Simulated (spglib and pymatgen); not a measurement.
# Y$_{3}$GeS$_{2}$: one structure

An unreduced description of a crystal follows.

```yaml
crystal:
  lattice:
    - [3.54327, 0.92272, 1.67764]
    - [-2.32095, 9.16210, 4.69710]
    - [-0.95417, 7.02087, 7.82244]
  atoms:
    - { symbol: Ge, position: [0.76191, 0.31347, 0.93905] }
    - { symbol: S, position: [0.75373, 0.98013, 0.61390] }
    - { symbol: S, position: [0.77008, 0.64680, 0.26421] }
    - { symbol: Y, position: [0.25963, 0.98013, 0.10800] }
    - { symbol: Y, position: [0.26191, 0.31347, 0.43905] }
    - { symbol: Y, position: [0.26418, 0.64680, 0.77011] }
```

### Question
Find the space group, the conventional cell and the occupied Wyckoff positions.

### Answer
Trigonal, point group -3m, Pearson symbol hP6; the primitive cell holds 6 atoms. Sites, in one of the equivalent choices of origin:

Space group P-3m1 (No. 164); a = b = 4.0275 Å, c = 9.7557 Å, α = β = 90.00°, γ = 120.00°

```
atom  site  symmetry       x       y       z
----  ----  --------  ------  ------  ------
Y       2d       3m.  0.3333  0.6667  0.1644
Y       1b      -3m.  0.0000  0.0000  0.5000
Ge      1a      -3m.  0.0000  0.0000  0.0000
S       2d       3m.  0.6667  0.3333  0.3415
```

Coordinates from mp-1216054 of the Materials Project (computed, not measured). Analysis: spglib and pymatgen, 0.01 Å.
